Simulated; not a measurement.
This concerns the formation energy of AgAu3 (Cu3Au type, Pm-3m) from the elements. Reaction: Ag (fcc) + 3 Au (fcc) → AgAu3 (Cu3Au type). The sign is products less reactants. The value is per atom of the solid.

AgAu3 (Cu3Au type, Pm-3m), 4 atoms in the cell; this is a structure built by hand that this text hasn't matched to a measured one, k-point mesh 12×12×12 on the run's own vectors.
```yaml
crystal:
  lattice:
    - [4.15150, 0.00000, 0.00000]
    - [0.00000, 4.15150, 0.00000]
    - [0.00000, 0.00000, 4.15150]
  atoms:
    - { symbol: Ag, position: [0.00000, 0.00000, 0.00000] }
    - { symbol: Au, position: [0.50000, 0.50000, 0.00000] }
    - { symbol: Au, position: [0.50000, 0.00000, 0.50000] }
    - { symbol: Au, position: [0.00000, 0.50000, 0.50000] }
```

Ag (fcc, Fm-3m), 1 atom in the cell, k-point mesh 26×26×26 on the run's own vectors. Conventional cell: a = 4.1479 Å, b = 4.1479 Å, c = 4.1479 Å, α = 90.00°, β = 90.00°, γ = 90.00°.

Au (fcc, Fm-3m), 1 atom in the cell, k-point mesh 24×24×24 on the run's own vectors. Conventional cell: a = b = c = 4.158 Å, α = β = γ = 90.00°.

All numbers come from an electronic-structure code, plane waves with PAW, the program's default PAW set, cutoff 500 eV. The structures are at rest with PBE; other levels are single points on them. Neutral cells; Fermi-Dirac smearing of at most 0.10 eV in the solids, energies taken to zero width. The lattices are those relaxed with PBE, so at other levels the solids can be strained. A dispersion term (D3(BJ), or D4 for r2SCAN) was computed beside these levels and is taken off wherever the name lacks it. Nuclei at rest; no vibrational terms. Spin-orbit coupling is left out.

Problem. Estimate the value that r2SCAN returns for this input.

Solution. -0.06 eV/atom, for Ag (fcc) + 3 Au (fcc) → AgAu3 (Cu3Au type).
